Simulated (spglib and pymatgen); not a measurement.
Simulated powder pattern, Fe Kα, λ = 1.93735 Å (kinematic, ideal powder, no thermal factors, no anomalous dispersion; the 14 strongest lines at most, above 1 %, up to 2θ = 90°):

```tsv
2θ (°)	I/Imax (%)
19.51	12
21.60	3.0
31.79	100
32.81	71
44.03	19
47.08	21
55.98	31
57.93	47
66.42	16
68.78	9.6
73.26	11
77.77	12
78.32	11
85.36	11
```

Task: To which candidate does the pattern belong?
A) Cs3TlF6, I4/mmm (No. 139), a = b = 6.8597 Å, c = 10.3373 Å, α = β = γ = 90.00°
B) CsHgF3, Pm-3m (No. 221), a = b = c = 4.5954 Å, α = β = γ = 90.00°
C) CsCaF3, Pm-3m (No. 221), a = b = c = 4.5205 Å, α = β = γ = 90.00°
D) CsCdF3, Pm-3m (No. 221), a = b = c = 4.4868 Å, α = β = γ = 90.00°

Result: A, Cs3TlF6, I4/mmm (No. 139), a = b = 6.8597 Å, c = 10.3373 Å, α = β = γ = 90.00°

Other candidates: CsHgF3, DFT-relaxed, Materials Project mp-561947; CsCaF3, DFT-relaxed, Materials Project mp-7104; CsCdF3, DFT-relaxed, Materials Project mp-8399.

Coordinates from mp-561827 of the Materials Project (computed, not measured). By spglib and pymatgen, symprec 0.01 Å.
